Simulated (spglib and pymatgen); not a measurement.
Simulated powder pattern, Fe Kα, λ = 1.93735 Å (kinematic, ideal powder, no thermal factors, no anomalous dispersion; the 14 strongest lines at most, above 1 %, up to 2θ = 90°):

| 2θ (°) | I/Imax (%) |
|---|---|
| 36.85 | 28 |
| 38.69 | 19 |
| 40.77 | 98 |
| 41.08 | 14 |
| 43.81 | 100 |
| 55.12 | 17 |
| 55.24 | 9.0 |
| 61.38 | 19 |
| 68.71 | 8.7 |
| 77.17 | 8.9 |
| 78.43 | 12 |
| 80.51 | 11 |
| 82.97 | 17 |
| 89.14 | 8.7 |

Question: Which structure gives this pattern?
A) Y8In3Co, P6₃mc (No. 186), a = b = 10.3857 Å, c = 7.0783 Å, α = β = 90.00°, γ = 120.00°
B) Y(CoB)4, P4₂/nmc, origin choice 1 (No. 137), a = b = 4.9989 Å, c = 6.9797 Å, α = β = γ = 90.00°
C) Y12InNi6, Im-3 (No. 204), a = b = c = 9.7321 Å, α = β = γ = 90.00°
D) Tm6InCo2, Immm (No. 71), a = 9.2883 Å, b = 9.4165 Å, c = 9.7691 Å, α = β = γ = 90.00°

Answer: A, Y8In3Co, P6₃mc (No. 186), a = b = 10.3857 Å, c = 7.0783 Å, α = β = 90.00°, γ = 120.00°

Other candidates: Y12InNi6, DFT-relaxed, Materials Project mp-1207989; Y(CoB)4, DFT-relaxed, Materials Project mp-1105964; Tm6InCo2, DFT-relaxed, Materials Project mp-1208240.

Coordinates from mp-1192970 of the Materials Project (computed, not measured). (spglib and pymatgen; tolerance 0.01 Å.)
